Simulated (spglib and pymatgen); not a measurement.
Space group I4/mmm (No. 139); a = 4.236 Å, b = 4.236 Å, c = 14.495 Å, α = 90.00°, β = 90.00°, γ = 90.00°

```csv
atom,site,symmetry,x,y,z
Sr,4e,4mm,0.0000,0.0000,0.3580
Mg,2a,4/mmm,0.0000,0.0000,0.0000
```

All Sr atoms are moved by 0.15 Å along [100], the rest is kept.

Q: Which space group has the crystal after this change?

A: Orthorhombic, point group mm2 (order 4, from 16), Pearson symbol oI6. Geometry alone; nothing is said of energy. Sites in one of the equivalent settings:

Space group Imm2 (No. 44); a = c = 4.236 Å, b = 14.495 Å, α = β = γ = 90.00°

```csv
atom,site,symmetry,x,y,z
Sr,4d,m..,0.5000,0.1420,0.4646
Mg,2a,mm2,0.0000,0.0000,0.0000
```

Coordinates from mp-1187100 of the Materials Project (computed, not measured). Analysis: spglib and pymatgen, 0.01 Å.
